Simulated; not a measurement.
# Al(111) with 4 layers of random Al-Rh, 2x2: scattering by chemical disorder, part 2 of 2

Wanted: resistance against the alloy's length, first Al(111) with 4 layers of random Al-Rh, 2x2.

unnamed code; plane-wave DFT, PBE, PAW files; ballistic transport by layer matching (Landauer), zero bias; PAW set soft_1.

So far. Step 3 (With 8 alloy layers): Over the solved energies the transmission per spin lies between 1.54 and 1.60, out of 5.47 channels of the lead on average (up to 5.59).

## Step 4: With 12 alloy layers

In 12 layers a share of 0.25 of the sites is given to Rh at random. A fresh draw is used; the growth of the resistance with length is what counts.

System of this step: Al(111) with 12 layers of random Al-Rh, 2x2. The cell holds 72 atoms: 60 Al and 12 Rh. Its edges and angles: a = 5.725 Å, b = 5.725 Å, c = 42.068 Å, α = 90.0°, β = 90.0°, γ = 120.0°. It derives from Al. Regions: lead, 24 atoms (24 Al); scattering region, 48 atoms (36 Al and 12 Rh). The structure is stacked along c, and the current runs across the ab planes.

input.yaml reads:

```yaml
crystal:
  lattice:
    - [5.7246940741, 0.0, 0.0]
    - [-2.862347037, 4.957730497, 0.0]
    - [0.0, 0.0, 42.0677382451]
  atoms:
    - { symbol: Al, position: [0.0, 0.0, 0.0277777778] }
    - { symbol: Al, position: [0.0, 0.5, 0.0277777778] }
    - { symbol: Al, position: [0.5, 0.0, 0.0277777778] }
    - { symbol: Al, position: [0.5, 0.5, 0.0277777778] }
    - { symbol: Al, position: [0.1666666667, 0.3333333333, 0.0833333333] }
    - { symbol: Al, position: [0.1666666667, 0.8333333333, 0.0833333333] }
    - { symbol: Al, position: [0.6666666667, 0.3333333333, 0.0833333333] }
    - { symbol: Al, position: [0.6666666667, 0.8333333333, 0.0833333333] }
    - { symbol: Al, position: [0.3333333333, 0.1666666667, 0.1388888889] }
    - { symbol: Al, position: [0.3333333333, 0.6666666667, 0.1388888889] }
    - { symbol: Al, position: [0.8333333333, 0.1666666667, 0.1388888889] }
    - { symbol: Al, position: [0.8333333333, 0.6666666667, 0.1388888889] }
    - { symbol: Al, position: [0.0, 0.0, 0.1944444444] }
    - { symbol: Al, position: [0.0, 0.5, 0.1944444444] }
    - { symbol: Al, position: [0.5, 0.0, 0.1944444444] }
    - { symbol: Al, position: [0.5, 0.5, 0.1944444444] }
    - { symbol: Al, position: [0.1666666667, 0.3333333333, 0.25] }
    - { symbol: Al, position: [0.1666666667, 0.8333333333, 0.25] }
    - { symbol: Rh, position: [0.6666666667, 0.3333333333, 0.25] }
    - { symbol: Al, position: [0.6666666667, 0.8333333333, 0.25] }
    - { symbol: Rh, position: [0.3333333333, 0.1666666667, 0.3055555556] }
    - { symbol: Rh, position: [0.3333333333, 0.6666666667, 0.3055555556] }
    - { symbol: Al, position: [0.8333333333, 0.1666666667, 0.3055555556] }
    - { symbol: Al, position: [0.8333333333, 0.6666666667, 0.3055555556] }
    - { symbol: Al, position: [0.0, 0.0, 0.3611111111] }
    - { symbol: Rh, position: [0.0, 0.5, 0.3611111111] }
    - { symbol: Al, position: [0.5, 0.0, 0.3611111111] }
    - { symbol: Al, position: [0.5, 0.5, 0.3611111111] }
    - { symbol: Rh, position: [0.1666666667, 0.3333333333, 0.4166666667] }
    - { symbol: Al, position: [0.1666666667, 0.8333333333, 0.4166666667] }
    - { symbol: Rh, position: [0.6666666667, 0.3333333333, 0.4166666667] }
    - { symbol: Al, position: [0.6666666667, 0.8333333333, 0.4166666667] }
    - { symbol: Al, position: [0.3333333333, 0.1666666667, 0.4722222222] }
    - { symbol: Al, position: [0.3333333333, 0.6666666667, 0.4722222222] }
    - { symbol: Rh, position: [0.8333333333, 0.1666666667, 0.4722222222] }
    - { symbol: Al, position: [0.8333333333, 0.6666666667, 0.4722222222] }
    - { symbol: Al, position: [0.0, 0.0, 0.5277777778] }
    - { symbol: Al, position: [0.0, 0.5, 0.5277777778] }
    - { symbol: Al, position: [0.5, 0.0, 0.5277777778] }
    - { symbol: Al, position: [0.5, 0.5, 0.5277777778] }
    - { symbol: Al, position: [0.1666666667, 0.3333333333, 0.5833333333] }
    - { symbol: Al, position: [0.1666666667, 0.8333333333, 0.5833333333] }
    - { symbol: Al, position: [0.6666666667, 0.3333333333, 0.5833333333] }
    - { symbol: Al, position: [0.6666666667, 0.8333333333, 0.5833333333] }
    - { symbol: Rh, position: [0.3333333333, 0.1666666667, 0.6388888889] }
    - { symbol: Al, position: [0.3333333333, 0.6666666667, 0.6388888889] }
    - { symbol: Rh, position: [0.8333333333, 0.1666666667, 0.6388888889] }
    - { symbol: Al, position: [0.8333333333, 0.6666666667, 0.6388888889] }
    - { symbol: Al, position: [0.0, 0.0, 0.6944444444] }
    - { symbol: Rh, position: [0.0, 0.5, 0.6944444444] }
    - { symbol: Al, position: [0.5, 0.0, 0.6944444444] }
    - { symbol: Rh, position: [0.5, 0.5, 0.6944444444] }
    - { symbol: Al, position: [0.1666666667, 0.3333333333, 0.75] }
    - { symbol: Al, position: [0.1666666667, 0.8333333333, 0.75] }
    - { symbol: Al, position: [0.6666666667, 0.3333333333, 0.75] }
    - { symbol: Rh, position: [0.6666666667, 0.8333333333, 0.75] }
    - { symbol: Al, position: [0.3333333333, 0.1666666667, 0.8055555556] }
    - { symbol: Al, position: [0.3333333333, 0.6666666667, 0.8055555556] }
    - { symbol: Al, position: [0.8333333333, 0.1666666667, 0.8055555556] }
    - { symbol: Al, position: [0.8333333333, 0.6666666667, 0.8055555556] }
    - { symbol: Al, position: [0.0, 0.0, 0.8611111111] }
    - { symbol: Al, position: [0.0, 0.5, 0.8611111111] }
    - { symbol: Al, position: [0.5, 0.0, 0.8611111111] }
    - { symbol: Al, position: [0.5, 0.5, 0.8611111111] }
    - { symbol: Al, position: [0.1666666667, 0.3333333333, 0.9166666667] }
    - { symbol: Al, position: [0.1666666667, 0.8333333333, 0.9166666667] }
    - { symbol: Al, position: [0.6666666667, 0.3333333333, 0.9166666667] }
    - { symbol: Al, position: [0.6666666667, 0.8333333333, 0.9166666667] }
    - { symbol: Al, position: [0.3333333333, 0.1666666667, 0.9722222222] }
    - { symbol: Al, position: [0.3333333333, 0.6666666667, 0.9722222222] }
    - { symbol: Al, position: [0.8333333333, 0.1666666667, 0.9722222222] }
    - { symbol: Al, position: [0.8333333333, 0.6666666667, 0.9722222222] }
kpoints:
  mp_grid: { grid: [5, 5, 1] }
hamiltonian:
  xc: pbe
  pseudopotentials: { kind: paw, paw: { folder: soft_1 } }
scf:
  occupations: { method: fermi_dirac, width: 0.1 }
output:
  transmission:
    leads: [[0, 4]]
    kmesh: [10, 10]
    e_range: [-0.05, 0.05]
    de: 0.05
  write_potential: true
  write_density: true
  volumetric_format: npy
```

Command:

```bash
> dft run input.yaml --threads 4 --pin off --max-ram 15360MiB --backend cpu --events-out ev --progress --plain --runs-dir out
```

Numbers of over 12 decimals in the logs are rounded to 6 here.

The log of the run:

```text
[...]
Crystal: 72 atoms, lattice volume = 1193.945 Å³
Basis set: ecut = 420 eV, 23469 PW (Γ)
Bands: 264, of which v1, the nominal top of the filled ones, is band 192 counted from 1 (191 counted from 0)
Symmetry: 1 space group operations
[...]
k-points: 13 of 25 (time reversal used)
[...]
SCF iter   1: F=—  HF=-109155.178180 eV  |F-HF|=—  |Δ(HF+E_count)|=         —  Δρ=1.66e-1  dr2=3.24e3  ethr=3.10e-3  ⟨swp⟩=6.5  Hψ=14392  notcnv=0  defer=22
[...]
SCF iter  11: F=-109101.808346 eV  HF=-109101.808346 eV  |F-HF|=2.56e-8  |Δ(HF+E_count)|=   5.78e-9  Δρ=4.56e-7  dr2=2.63e-8  ethr=2.60e-11  ⟨swp⟩=12.2  Hψ=12091  notcnv=0
SCF 1 converged in 11 iterations: F = -109101.808346 eV  dr2 = 2.63e-8
[...]
transmission: 330 of 3224 steps passed
transmission: 648 of 3224 steps passed
[...]
transmission: 3224 of 3224 steps passed
SCF converged after 11 iterations
Free energy (F): -109101.808346 eV
[...]
Internal energy: -109100.736820 eV  (E = F + TS)
E sigma→0 (E₀):  -109101.272583 eV
Entropy (-TS):   -1.071526 eV (-14.882 meV/atom)
Fermi energy:    9.486116 eV
[...]
--- Band table (eV; the first three rows and the last of 13) ---
  k-point 0: bands = [... 188 lower, 8.7519, 8.8023, 8.8349, 8.8929, 8.9334, 8.9574, 8.9936, 9.0308, ... 68 higher]
  k-point 1: bands = [... 188 lower, 8.8697, 8.9458, 8.9841, 9.0881, 9.1312, 9.1929, 9.2192, 9.3480, ... 68 higher]
  k-point 2: bands = [... 188 lower, 9.5363, 9.5898, 9.6550, 9.6733, 9.7039, 9.7560, 9.8546, 9.8817, ... 68 higher]
  k-point 12: bands = [... 188 lower, 9.3044, 9.3682, 9.4271, 9.4948, 9.5597, 9.6003, 9.6375, 9.6808, ... 68 higher]
--- Transmission ---
  basis      : 253 plane waves across, 62 finite elements along
  points     : 52, standing for a mesh of 10 x 10
[...]
channels       : 5.490000e0 a spin
[...]
junction   : crystal 0 to crystal 0, 0.70 to 40.43 Å
    transmission   : 1.048522e0 a spin
[...]
```

Wall time 18 min (4 threads of Arm Neoverse V1, shared host); peak memory 6.8 GiB; 61 min of CPU time.

This step gave:

| Item | Value |
| --- | --- |
| free energy | -109101.8083 eV |
| energy at zero smearing | -109101.2726 eV |
| Fermi energy | 9.486 eV |
| transmission per spin nearest the Fermi level | 1.049 |
| open channels per spin nearest the Fermi level | 5.49 |
| step of the lead's potential | 22.2 meV |

Per spin. The transmission, zone mean by energy, zero at the Fermi level:

```csv
energy (eV),"transmission, zone mean"
-0.0500,1.03
0.0000,1.05
0.0500,1.05
```

Over the solved energies the transmission per spin lies between 1.03 and 1.05, out of 5.44 channels of the lead on average (up to 5.59).

## Step 5: Resistance against length

This step: plane-wave DFT, PBE, PAW files; ballistic transport by layer matching (Landauer), zero bias; residual resistivity from the slope of the area resistance, atoms on the host's lattice; PAW set soft_1.

Numbers from this step:

```
resistivity           : 94.47 µΩ cm
intercept             : 0.09629 fΩ m²
scatter about the fit : 0.1432 fΩ m²
```

Resistance, by row:

```csv
run,length (Å),T,channels N,RA (fΩ m²)
n4,9.348,2.094,5.477,1.081
n8,18.7,1.572,5.47,1.66
n12,28.05,1.04,5.437,2.847
```

Area resistance against length of the alloy:

```csv
length of the alloy (Å),area resistance (fΩ m²)
9.35,1.08
18.70,1.66
28.05,2.85
```

The area resistance goes from 1.1 to 2.8 fΩ m² between 9.3 and 28.0 Å, a slope of 94 µΩ cm.

By hand from the end points: (2.847 − 1.081) fΩ m² / (28.05 − 9.35) Å = 94 µΩ cm, since 1 fΩ m² per Å is 1000 µΩ cm.

## Step 6: What came out

| Item | Value |
| --- | --- |
| resistivity from the slope | 94.5 µΩ cm |
| area resistance over 9.35 Å | 1.08 fΩ m² |
| area resistance over 18.7 Å | 1.66 fΩ m² |
| area resistance over 28.0 Å | 2.85 fΩ m² |

The slope gives 94 µΩ cm. The points scatter by 0.14 fΩ m² about the line, with one random draw a length in a 2x2 cell, so the slope is a rough value. Read with a model of isotropic scattering on a spherical Fermi surface and the lead's 1.5×10¹⁵ S/m², this slope means a mean free path near 5.3 Å; over these lengths the model's slope is within 3 % of its bulk resistivity, though a free path of a few ångströms strains the picture. The atoms sit on the host's lattice, so scattering by size misfit is left out.

[Logs are printed without paths, hosts, clocks, repeated set-up lines and the standing remarks that a program may print on its own settings, such as how far it seeks lower states.]

[Hosts, paths, dates, database ids (printed as entryN), source tags and the programs' standing remarks are cut or masked in the printed files.]
